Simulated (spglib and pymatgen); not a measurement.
Hf5Sn4 in P6₃/mcm

Space group P6₃/mcm (No. 193); a = b = 8.725 Å, c = 5.869 Å, α = β = 90.00°, γ = 120.00°

```tsv
atom	site	symmetry	x	y	z
Hf	4d	3.2	0.3333	0.6667	0.0000
Hf	6g	m2m	0.2816	0.2816	0.7500
Sn	2b	-3.m	0.0000	0.0000	0.0000
Sn	6g	m2m	0.3874	0.3874	0.2500
```

Question: List all atoms of the conventional cell.

Answer: 18 atoms, in fractional coordinates:

```json
[
 {"atom": "Hf", "x": "0.3333", "y": "0.6667", "z": "0.0000"},
 {"atom": "Hf", "x": "0.3333", "y": "0.6667", "z": "0.5000"},
 {"atom": "Hf", "x": "0.6667", "y": "0.3333", "z": "0.0000"},
 {"atom": "Hf", "x": "0.6667", "y": "0.3333", "z": "0.5000"},
 {"atom": "Hf", "x": "0.0000", "y": "0.2816", "z": "0.2500"},
 {"atom": "Hf", "x": "0.0000", "y": "0.7184", "z": "0.7500"},
 {"atom": "Hf", "x": "0.2816", "y": "0.0000", "z": "0.2500"},
 {"atom": "Hf", "x": "0.2816", "y": "0.2816", "z": "0.7500"},
 {"atom": "Hf", "x": "0.7184", "y": "0.0000", "z": "0.7500"},
 {"atom": "Hf", "x": "0.7184", "y": "0.7184", "z": "0.2500"},
 {"atom": "Sn", "x": "0.0000", "y": "0.0000", "z": "0.0000"},
 {"atom": "Sn", "x": "0.0000", "y": "0.0000", "z": "0.5000"},
 {"atom": "Sn", "x": "0.0000", "y": "0.3874", "z": "0.7500"},
 {"atom": "Sn", "x": "0.0000", "y": "0.6126", "z": "0.2500"},
 {"atom": "Sn", "x": "0.3874", "y": "0.0000", "z": "0.7500"},
 {"atom": "Sn", "x": "0.3874", "y": "0.3874", "z": "0.2500"},
 {"atom": "Sn", "x": "0.6126", "y": "0.0000", "z": "0.2500"},
 {"atom": "Sn", "x": "0.6126", "y": "0.6126", "z": "0.7500"}
]
```

Structure: Materials Project mp-510691, relaxed with DFT. Worked out with spglib and pymatgen to 0.01 Å.
